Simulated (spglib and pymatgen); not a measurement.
Simulated powder pattern, Co Kα, λ = 1.79026 Å (kinematic, ideal powder, no thermal factors, no anomalous dispersion; the 14 strongest lines at most, above 1 %, up to 2θ = 90°):

```tsv
2θ (°)	I/Imax (%)
22.65	31
30.14	39
39.86	10
42.31	43
47.04	68
48.60	100
49.29	40
50.69	18
58.87	12
62.67	14
64.46	13
73.40	11
77.49	15
83.61	12
```

### Question
Pick the candidate that matches the pattern.
A) DyZnPd, P-62m (No. 189), a = b = 7.2181 Å, c = 3.8553 Å, α = β = 90.00°, γ = 120.00°
B) ScSiPd, Pnma (No. 62), a = 6.5871 Å, b = 4.0686 Å, c = 7.4238 Å, α = β = γ = 90.00°
C) ScZnPd, Cmcm (No. 63), a = 4.2931 Å, b = 9.1177 Å, c = 5.2514 Å, α = β = γ = 90.00°
D) ScGePd, P-62m (No. 189), a = b = 6.7289 Å, c = 3.9379 Å, α = β = 90.00°, γ = 120.00°

### Answer
C, ScZnPd, Cmcm (No. 63), a = 4.2931 Å, b = 9.1177 Å, c = 5.2514 Å, α = β = γ = 90.00°

Other candidates: ScSiPd, DFT-relaxed, Materials Project mp-1102080; DyZnPd, DFT-relaxed, Materials Project mp-1078837; ScGePd, DFT-relaxed, Materials Project mp-1078402.

Coordinates from mp-1071720 of the Materials Project (computed, not measured). (spglib and pymatgen; tolerance 0.01 Å.)
